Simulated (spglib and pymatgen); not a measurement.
Space group I-4m2 (No. 119); a = b = 4.262 Å, c = 9.043 Å, α = β = γ = 90.00°

| atom | site | symmetry | x | y | z |
|---|---|---|---|---|---|
| Li | 2b | -4m2 | 0.0000 | 0.0000 | 0.5000 |
| Li | 2c | -4m2 | 0.0000 | 0.5000 | 0.2500 |
| Mg | 2d | -4m2 | 0.5000 | 0.0000 | 0.2500 |
| Zr | 2a | -4m2 | 0.0000 | 0.0000 | 0.0000 |
| O | 4e | 2mm. | 0.0000 | 0.0000 | 0.2323 |
| O | 4f | 2mm. | 0.5000 | 0.0000 | 0.0131 |

### Question
List the strongest reflections for Mo Kα radiation (λ = 0.71073 Å).

### Answer
Simulated powder pattern, Mo Kα, λ = 0.71073 Å (kinematic, ideal powder, no thermal factors, no anomalous dispersion; the 30 strongest lines at most, above 1 %, up to 2θ = 45°):

| 2θ (°) | d (Å) | I/Imax (%) | hkl |
|---|---|---|---|
| 9.02 | 4.521 | 18 | (002) |
| 10.58 | 3.856 | 100 | (101) |
| 13.54 | 3.014 | 14 | (110) |
| 16.29 | 2.508 | 15 | (112) |
| 16.60 | 2.461 | 22 | (103) |
| 18.09 | 2.261 | 25 | (004) |
| 19.20 | 2.131 | 45 | (200) |
| 21.25 | 1.928 | 8.4 | (202) |
| 21.97 | 1.865 | 29 | (211) |
| 22.66 | 1.809 | 6.7 | (114) |
| 24.65 | 1.665 | 14 | (105) |
| 25.49 | 1.611 | 14 | (213) |
| 26.49 | 1.551 | 31 | (204) |
| 27.28 | 1.507 | 16 | (220)+(006) |
| 29.33 | 1.404 | 6.1 | (301) |
| 30.57 | 1.348 | 7.5 | (116)+(310) |
| 31.43 | 1.312 | 13 | (215) |
| 31.94 | 1.292 | 6.9 | (312) |
| 32.93 | 1.254 | 14 | (224) |
| 35.30 | 1.172 | 6.8 | (321) |
| 37.09 | 1.117 | 3.6 | (305) |
| 37.68 | 1.101 | 4.3 | (323) |
| 38.96 | 1.066 | 5.5 | (400)+(226) |
| 40.48 | 1.027 | 4.3 | (411) |
| 41.43 | 1.005 | 4.3 | (316)+(330) |
| 41.69 | 0.999 | 5.4 | (208) |
| 42.09 | 0.990 | 4.6 | (325) |
| 42.62 | 0.978 | 5.5 | (413)+(109) |
| 43.27 | 0.964 | 5.3 | (404) |
| 43.78 | 0.953 | 5.2 | (420) |

The structure is the DFT-relaxed one (GGA, GGA+U or r2SCAN) of Materials Project entry mp-1222626. (spglib and pymatgen; tolerance 0.01 Å.)
